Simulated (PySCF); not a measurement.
Gas-phase reaction: 2 SnH₃Cl + 2 Cl = 2 SnCl₂ + 3 H₂

Method: PySCF energies plus ideal-gas RRHO corrections (1 bar). † marks an energy on the PBE0/def2-TZVP geometry and frequencies. CCSD(T) freezes the core. Open shells (unrestricted): Cl (multiplicity 2, electronic degeneracy 6); the rest are closed-shell singlets. Spin-orbit splitting is ignored; it lowers the true energy and changes the entropy of Cl. Sn: scalar-relativistic def2 core potential, no spin-orbit coupling. SnH₃Cl: computed as isolated molecules; such fragments, hydroxides, amides, oligomers or adducts are transient or little studied in the gas. CCSD(T) isn't extrapolated to the basis-set limit; its ΔH°(298 K) is -532.4 kJ in def2-SVP and -587.5 kJ in def2-TZVPP. The harmonic model lacks anharmonicity and excited electronic states, which grow with temperature; levels with a mode under 35 cm⁻¹ are left out. Soft modes under 120 cm⁻¹ make the harmonic entropy rough for SnCl₂.

ΔH° and ΔS° at 298 K: CCSD(T)/def2-SVP† -532 kJ, 114 J/K; CCSD(T)/def2-TZVPP† -587 kJ, 114 J/K; M06-2X/def2-TZVP† -662 kJ, 114 J/K.

Task: With the heat capacities included, give log10 K (1 bar) at 500, 600, 800, 1000, 1400 K from CCSD(T)/def2-SVP†, CCSD(T)/def2-TZVPP†, M06-2X/def2-TZVP†.

Result: 
```tsv
T (K)	CCSD(T)/def2-SVP†	CCSD(T)/def2-TZVPP†	M06-2X/def2-TZVP†
500	61.7	67.5	75.3
600	52.5	57.3	63.9
800	41.0	44.6	49.5
1000	34.1	37.0	40.9
1400	26.1	28.1	30.9
```
